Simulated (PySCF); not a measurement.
Au(CNMe) (C₂H₃AuN), SMILES [C-](->[Au+])#[N+]C, charge +1, multiplicity 1.

The structure is a stationary point at r2SCAN-D4/def2-SVP. The spin state was assumed, not searched. The isomer is the one that the SMILES or the coordinates give; other isomers of the formula were not compared. The def2 effective core potentials stand for the cores of Au; spin–orbit coupling is left out.

All values below come from PySCF with ωB97X/def2-TZVPD.

Isolated molecule, no solvent.

Computed frontier levels, gap, dipole moment and polarisability:
```
Quantity                                                          Result
------------------------------------------------  ----------------------
highest occupied level                                         -16.29 eV
lowest empty level                                              -5.77 eV
orbital gap                                                     10.51 eV
dipole moment about the centre of nuclear charge                  4.21 D
mean static polarisability                          50.0 bohr³ (7.40 Å³)
polarisability, principal values                  37.8, 37.8, 74.3 bohr³
```
